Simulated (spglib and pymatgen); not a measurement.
TeAs in Fm-3m

```cif
data_As4Te4
_chemical_formula_sum 'Te4 As4'
_space_group_name_H-M_alt 'Fm-3m'
_space_group_IT_number 225
_space_group_name_Hall '-F 4 2 3'
_cell_length_a 5.93533
_cell_length_b 5.93533
_cell_length_c 5.93533
_cell_angle_alpha 90.000
_cell_angle_beta 90.000
_cell_angle_gamma 90.000
loop_
_atom_site_label
_atom_site_type_symbol
_atom_site_symmetry_multiplicity
_atom_site_Wyckoff_symbol
_atom_site_fract_x
_atom_site_fract_y
_atom_site_fract_z
_atom_site_occupancy
Te1 Te 4 b 0.50000 0.50000 0.50000 1
As1 As 4 a 0.00000 0.00000 0.00000 1
```

Task: Do the factor-group analysis of the Γ-point phonons.

Result: Point group m-3m, 2 atoms in the primitive cell, 6 modes. Γ = 2T1u. Acoustic: T1u. IR active: T1u. Raman active: none. Silent: none. (Labels as in phonopy's character tables, standard setting.)

Coordinates from mp-10051 of the Materials Project (computed, not measured). (spglib and pymatgen; tolerance 0.01 Å.)
